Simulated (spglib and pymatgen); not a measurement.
This cell was written in a non-standard basis with a shifted origin.

```yaml
crystal:
  lattice:
    - [0.00000, 3.87384, 0.00000]
    - [7.30211, 0.00000, 15.15901]
    - [7.30211, 3.87384, 0.00000]
  atoms:
    - { symbol: Dy, position: [0.15539, 0.17381, 0.92405] }
    - { symbol: Dy, position: [0.40922, 0.33540, 0.17022] }
    - { symbol: Dy, position: [0.78167, 0.58263, 0.79777] }
    - { symbol: Dy, position: [0.49486, 0.92104, 0.08458] }
    - { symbol: Dy, position: [0.44220, 0.83540, 0.63724] }
    - { symbol: Dy, position: [0.37285, 0.67381, 0.20659] }
    - { symbol: Dy, position: [0.56421, 0.08263, 0.51523] }
    - { symbol: Dy, position: [0.52784, 0.42104, 0.55160] }
    - { symbol: S, position: [0.90977, 0.94585, 0.66967] }
    - { symbol: S, position: [0.10030, 0.77075, 0.47914] }
    - { symbol: S, position: [0.83676, 0.98569, 0.24268] }
    - { symbol: S, position: [0.16255, 0.44585, 0.91689] }
    - { symbol: S, position: [0.77451, 0.31059, 0.80493] }
    - { symbol: S, position: [0.58781, 0.59652, 0.49163] }
    - { symbol: S, position: [0.31524, 0.48569, 0.26420] }
    - { symbol: S, position: [0.02729, 0.81059, 0.05215] }
    - { symbol: S, position: [0.15121, 0.65992, 0.92823] }
    - { symbol: S, position: [0.78585, 0.09652, 0.79359] }
    - { symbol: S, position: [0.34925, 0.15992, 0.23019] }
    - { symbol: S, position: [0.62182, 0.27075, 0.45762] }
```

### Question
Find the space group, the conventional cell and the occupied Wyckoff positions.

### Answer
Orthorhombic, point group mmm, Pearson symbol oP20; the primitive cell holds 20 atoms. Sites, in one of the equivalent choices of origin:

Space group Pnma (No. 62); a = 7.3021 Å, b = 3.8738 Å, c = 15.1590 Å, α = 90.00°, β = 90.00°, γ = 90.00°

```csv
atom,site,symmetry,x,y,z
Dy,4c,.m.,0.2665,0.2500,0.0428
Dy,4c,.m.,0.1413,0.2500,0.7956
S,4c,.m.,0.1510,0.2500,0.2183
S,4c,.m.,0.3764,0.2500,0.4324
S,4c,.m.,0.0108,0.2500,0.6075
```

Coordinates from mp-8850 of the Materials Project (computed, not measured). Analysis: spglib and pymatgen, 0.01 Å.
